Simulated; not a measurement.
# G0W0 on several functionals: BaNaCeBiO6 (F-43m), part 2 of 2

Aim: G0W0 for BaNaCeBiO6 (F-43m) on several starting functionals, at one mesh, band count and screening cutoff.

G0W0 on several functionals, plane waves, PAW. Known limits of the many-body steps: not at the basis limit; f levels unsure; no spin polarisation; f levels unsure; no spin-orbit coupling.

So far. Step 2 (G0W0 on PBE): The gap on the mesh goes from 1.68 eV to 2.82 eV, a correction of +1.14 eV. Between the two edge states, bare exchange in place of the xc potential would open the gap by 8.88 eV, and correlation takes back 7.75 eV.

In doubt: masses and optical values from hybrid runs of this build are listed as unsure, which bears on the screening that GW takes from such a start; one-shot GW on d or f shells is unsure, so the values of those runs are not to be relied on.

**3. G0W0 on HSE06**

The same correction from a different start measures what one shot leaves open.

This step: G0W0 on HSE06, plane waves, PAW; PAW set soft_1.

File input.yaml:

```yaml
crystal:
  lattice:
    - [0.0, 4.34605059, 4.34605059]
    - [4.34605059, 0.0, 4.34605059]
    - [4.34605059, 4.34605059, 0.0]
  atoms:
    - { symbol: Na, position: [0.25, 0.25, 0.25] }
    - { symbol: Ba, position: [0.75, 0.75, 0.75] }
    - { symbol: Ce, position: [0.5, 0.5, 0.5] }
    - { symbol: Bi, position: [0.0, 0.0, 0.0] }
    - { symbol: O, position: [0.75481785, 0.24518215, 0.24518215] }
    - { symbol: O, position: [0.24518215, 0.75481785, 0.75481785] }
    - { symbol: O, position: [0.75481785, 0.75481785, 0.24518215] }
    - { symbol: O, position: [0.24518215, 0.24518215, 0.75481785] }
    - { symbol: O, position: [0.24518215, 0.75481785, 0.24518215] }
    - { symbol: O, position: [0.75481785, 0.24518215, 0.75481785] }
kpoints:
  mp_grid: { grid: [4, 4, 4] }
hamiltonian:
  xc: hse06
  pseudopotentials: { kind: paw, paw: { folder: soft_1 } }
scf:
  occupations: { method: fixed }
gw:
  n_empty_bands: 900
  ecut_chi: 180.0
  qp_bands: [v3, c3]
  qp_kpoints: band_edges
  screening: { model: contour_deformation }
```

Run with:

```console
$ dft run input.yaml --threads 2 --pin off --max-ram 92160MiB --backend cuda --events-out ev --progress --plain --runs-dir out --devices 1 --max-vram 13GiB
```

Numbers of over 12 decimals in the logs are rounded to 6 here.

Output:

```text
GPUs: using 1 of 1 available (devices: 1).
[...]
davidson cushion auto → on  (no smearing: the cushion is to keep the highest requested band from converging to the state above it; pin scf.eigensolver.cushion to override)
[...]
GPU FFT provider: cuFFT
GPU libraries: cuBLAS 13.8.2, cuFFT 12.4.0, cuSOLVER 12.3.4
Crystal: 10 atoms, lattice volume = 164.178 Å³
Basis set: ecut = 420 eV, 3143 PW (Γ)
Bands: 51, of which v1, the nominal top of the filled ones, is band 41 counted from 1 (40 counted from 0)
Symmetry: 24 space group operations
[...]
k-points: 8 of 64 (time reversal used)
[...]
GPU buffer pool allocated for 91125 grid points (all kernels)
[...]
SCF iter   1: F=—  HF=-29827.578738 eV  |F-HF|=—  |Δ(HF+E_count)|=         —  Δρ=1.58e-1  dr2=8.24e1  ethr=1.00e-1  ⟨swp⟩=5.1  Hψ=1255  notcnv=0
[...]
SCF iter  11: F=-29822.341821 eV  HF=-29822.341895 eV  |F-HF|=7.35e-5  |Δ(HF+E_count)|=   6.13e-4  Δρ=1.59e-4  dr2=7.05e-5  ethr=5.93e-6  ⟨swp⟩=4.0  Hψ=1014  notcnv=0
SCF 1 stopped early in 11 iterations: F = -29822.341821 eV  dr2 = 7.05e-5
[...]
GPU FFT provider: cuFFT
GPU libraries: cuBLAS 13.8.2, cuFFT 12.4.0, cuSOLVER 12.3.4
[...]
GPU buffer pool allocated for 91125 grid points (all kernels)
[...]
Frozen-core exchange: fock
[...]
Internal energy: -29832.266488 eV  (E = F + TS)
E sigma→0 (E₀):  -29832.266488 eV
Fermi energy:    6.022322 eV
[...]
--- Band table (eV; the first three rows and the last of 8) ---
  k-point 0: bands = [... 37 lower, 5.0473, 6.0223, 6.0223, 6.0223, 9.7005, 10.1434, 10.3432, 10.3432, ... 1 higher]
  k-point 1: bands = [... 37 lower, 5.2144, 5.8609, 5.8627, 5.8627, 9.5097, 10.1503, 10.3254, 10.3254, ... 1 higher]
  k-point 2: bands = [... 37 lower, 5.4094, 5.5979, 5.8887, 5.8887, 9.4181, 10.1559, 10.3110, 10.3110, ... 1 higher]
  k-point 7: bands = [... 37 lower, 5.1154, 5.1869, 5.6061, 5.7769, 9.1975, 10.1601, 10.2885, 10.3058, ... 1 higher]
  guard bands above this table: 5 of the run's 51 bands. The solve was not asked for them (output.publish_guard_bands: true or output.eigenvalues: true publishes all)
[...]
0    39      6.0223   -25.8586     4.3300   -21.6061  0.7416     6.0997     6.0999  root
     0    40      6.0223   -25.8586     4.3300   -21.6061  0.7416     6.0997     6.0999  root
     0    41      6.0223   -25.8586     4.3300   -21.6061  0.7416     6.0997     6.0999  root
     0    42      9.7005   -16.1225    -3.1761   -19.9001  0.7918    10.3052    10.3019  root
     0    43     10.1434   -22.0463   -10.8151   -34.0197  0.6293    11.3575    11.3016  root
     0    44     10.3432   -23.1362   -10.5133   -34.8341  0.6274    11.5863    11.5279  root
     1    39      5.8609   -25.7038     4.3125   -21.4661  0.7398     5.9357     5.9358  root
     1    40      5.8627   -25.6229     4.1905   -21.4997  0.7423     5.9300     5.9301  root
[...]
7    41      5.7769   -25.5290     4.2328   -21.3563  0.7411     5.8369     5.8370  root
     7    42      9.1975   -19.4840    -4.6242   -25.0313  0.7528    10.1326    10.1205  root
     7    43     10.1601   -22.2368   -10.8855   -34.2845  0.6273    11.3791    11.3223  root
     7    44     10.2885   -22.9340   -10.4835   -34.6090  0.6305    11.5381    11.4800  root
[key lines of the parts left out:]
Free energy (F): -29832.266488 eV
```

It took 2.1 min on 1 × NVIDIA H100 80GB HBM3 (shared by 6 runs) with 2 threads of AMD EPYC 7R13 (Zen 3), shared host; peak memory 3.2 GiB.

Numbers from this step:

```yaml
bands_summed: 941
rpa_eps_infinity_on_this_mesh_eigenvalues: 3.936, 3.936, 3.936
plane_waves_in_the_screening_matrix: 893
q_points_in_the_mesh: 64
g0w0_gap_on_the_mesh: 3.537 eV
k_of_the_valence_top: 0, 0, 0
k_of_the_conduction_bottom: 0, -0.5, -0.5
starting_gap_on_the_mesh: 3.001 eV
z_at_the_valence_top: 0.7416
z_at_the_conduction_bottom: 0.7949
least_direct_g0w0_gap_on_the_computed_points: 3.563 eV
```

Against the run with 4×4×4 mesh, 900 empty bands, screening to 180 eV, PAW set soft_1 files on PBE, the gap moves by +0.72 eV, while the start moved by +1.32 eV.

**4. G0W0 on PBE0**

This step: G0W0 on PBE0, plane waves, PAW; PAW set soft_1.

input.yaml: that of step 3 with these lines changed.

```diff
@@ -19,3 +19,3 @@
 hamiltonian:
-  xc: hse06
+  xc: pbe0
   pseudopotentials: { kind: paw, paw: { folder: soft_1 } }
```

Output:

```text
GPUs: using 1 of 1 available (devices: 1).
[...]
GPU FFT provider: cuFFT
GPU libraries: cuBLAS 13.8.2, cuFFT 12.4.0, cuSOLVER 12.3.4
Crystal: 10 atoms, lattice volume = 164.178 Å³
Basis set: ecut = 420 eV, 3143 PW (Γ)
Bands: 51, of which v1, the nominal top of the filled ones, is band 41 counted from 1 (40 counted from 0)
Symmetry: 24 space group operations
[...]
k-points: 8 of 64 (time reversal used)
[...]
1    39      5.4637   -25.7020     4.1447   -21.8683  0.7571     5.7734     5.7747  root
     1    40      5.4657   -25.6256     4.0241   -21.9077  0.7594     5.7707     5.7719  root
[...]
7    41      5.3789   -25.5295     4.0640   -21.7627  0.7585     5.6749     5.6761  root
     7    42      9.5486   -19.4052    -4.4696   -24.5636  0.7714    10.2425    10.2374  root
     7    43     10.5476   -22.2347   -10.5011   -33.8271  0.6548    11.6778    11.6389  root
     7    44     10.6737   -22.9293   -10.1119   -34.1559  0.6578    11.8280    11.7885  root
[key lines of the parts left out:]
Free energy (F): -29827.647076 eV
Fermi energy:    5.627096 eV
```

Wall time 2.9 min (1 × NVIDIA H100 80GB HBM3 (shared by 6 runs) with 2 threads); peak memory 3.2 GiB.

Numbers from this step:

- bands summed: 941
- RPA ε∞ on this mesh (eigenvalues): 3.653, 3.653, 3.653
- plane waves in the screening matrix: 893
- G0W0 gap on the mesh: 3.768 eV
- k of the valence top: 0, 0, 0
- k of the conduction bottom: 0, -0.5, -0.5
- starting gap on the mesh: 3.738 eV
- least direct G0W0 gap on the computed points: 3.795 eV

Against the run with 4×4×4 mesh, 900 empty bands, screening to 180 eV, PAW set soft_1 files on HSE06, the gap moves by +0.23 eV, while the start moved by +0.74 eV.

**5. The starts together**

All on the 4×4×4 mesh with 900 empty bands and screening to 180 eV. Times are wall times on 1 × NVIDIA H100 80GB HBM3 (shared by 6 runs) with 2 threads of AMD EPYC 7R13 (Zen 3), shared host, good to a factor of about two.

| start | starting gap (eV) | shift (eV) | G0W0 gap (eV) | RPA ε∞ (harmonic mean) | Z (valence, conduction) | time |
| --- | --- | --- | --- | --- | --- | --- |
| PBE | 1.68 | +1.14 | 2.82 | 5.39 | 0.69, 0.75 | 44 s |
| HSE06 | 3.00 | +0.54 | 3.54 | 3.94 | 0.74, 0.79 | 2.1 min |
| PBE0 | 3.74 | +0.03 | 3.77 | 3.65 | 0.76, 0.81 | 2.9 min |

The parts of the quasiparticle energy at the two band edges (eV; QP = start + Σx + Σc − Vxc):

| run | edge | start | Σx | Σc | Vxc | Z | QP |
| --- | --- | --- | --- | --- | --- | --- | --- |
| PBE | valence top | 7.11 | -25.80 | 4.85 | -20.45 | 0.69 | 6.60 |
| PBE | conduction bottom | 8.79 | -17.77 | -2.90 | -21.29 | 0.75 | 9.42 |
| HSE06 | valence top | 6.02 | -25.86 | 4.33 | -21.61 | 0.74 | 6.10 |
| HSE06 | conduction bottom | 9.02 | -17.17 | -3.00 | -20.78 | 0.79 | 9.64 |
| PBE0 | valence top | 5.63 | -25.86 | 4.16 | -22.01 | 0.76 | 5.94 |
| PBE0 | conduction bottom | 9.37 | -17.14 | -2.94 | -20.42 | 0.81 | 9.71 |

For a hybrid start, Vxc holds its share of exact exchange.

**6. What came out**

```
G0W0@PBE     : 2.82 eV (start 1.68 eV)
G0W0@HSE06   : 3.54 eV (start 3.00 eV)
G0W0@PBE0    : 3.77 eV (start 3.74 eV)
known limits : not at the basis limit; f levels unsure; no spin polarisation; f levels unsure; no spin-orbit coupling
```

The starting gaps span 2.05 eV and the G0W0 gaps 0.95 eV. Between PBE and PBE0, 0.95 eV of the 2.05 eV survives, 46 %. PBE0 screens less than PBE (ε∞ 3.65 against 5.39). Of the 0.95 eV by which its G0W0 gap is higher, the correlation part gives +0.65 eV, and exchange with the one-particle terms, which follow the orbitals, +0.30 eV. The smallest correction, +0.03 eV, is on PBE0, the start nearest to reproducing itself. Bands and cutoff are finite, so the gap is not at the basis limit. The miss can reach some tenths of an eV and take either sign; the mesh is an error of its own. Empty 4f levels lie among the conduction bands. Their place in the start is unsure; it enters the screening, and the edge itself where they lie low. The runs have no spin polarisation. For a closed low-spin shell that is the natural state; where a d or f shell is open it is a constraint, and the gap is then not the crystal's own. The compound holds f electrons or empty f levels, where one-shot G0W0 is unsure. The many-body steps are scalar-relativistic: spin-orbit coupling is not in them.

[Paths, hosts, dates, memory and timing lines, banners, echoed tables and standing remarks are left out of the program output.]

[Logs are printed without paths, hosts, clocks, repeated set-up lines and the standing remarks that a program may print on its own settings, such as how far it seeks lower states.]

[Runs of the session that timed out or met a known fault of the program may be left out.]

[Cells called generated may have been cut or substituted from an entry of the Crystallography Open Database or the Materials Project.]

[Hosts, paths, dates, database ids (printed as entryN), source tags and the programs' standing remarks are cut or masked in the printed files.]
